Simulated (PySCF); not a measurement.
Gas-phase reaction: 3 Ge₃H₈ + GeCl₄ → 4 GeH₃Cl + 6 GeH₂

Computed with PySCF and rigid-rotor harmonic-oscillator thermochemistry at 1 bar. † marks an energy on the PBE0/def2-TZVP geometry and frequencies; other levels use their own. MP2 and CCSD(T) freeze the core. 6-31G* has spherical d functions here. All species are closed-shell singlets. B3LYP is the form with VWN-RPA correlation. Ge: all electrons, no relativistic terms. GeH₂: computed as isolated molecules; such fragments, hydroxides, amides, oligomers or adducts are transient or little studied in the gas. MP2 isn't extrapolated to the basis-set limit. CCSD(T) isn't extrapolated to the basis-set limit.

```json
[
 {"level": "B3LYP/6-31G*", "ΔH°(298 K), kJ": "980"},
 {"level": "BLYP/def2-TZVP†", "ΔH°(298 K), kJ": "___"},
 {"level": "CCSD(T)/def2-SVP†", "ΔH°(298 K), kJ": "1103"},
 {"level": "MP2/def2-TZVPP†", "ΔH°(298 K), kJ": "___"},
 {"level": "PBE/def2-TZVP†", "ΔH°(298 K), kJ": "___"},
 {"level": "PBE0/def2-SVP†", "ΔH°(298 K), kJ": "1197"},
 {"level": "ωB97M-V/def2-TZVP†", "ΔH°(298 K), kJ": "___"},
 {"level": "ωB97X-V/def2-TZVP†", "ΔH°(298 K), kJ": "1173"}
]
```

Question: Complete the blanks.

Answer: 
- BLYP/def2-TZVP†, ΔH°(298 K), kJ: 913
- MP2/def2-TZVPP†, ΔH°(298 K), kJ: 1283
- PBE/def2-TZVP†, ΔH°(298 K), kJ: 1131
- ωB97M-V/def2-TZVP†, ΔH°(298 K), kJ: 1099
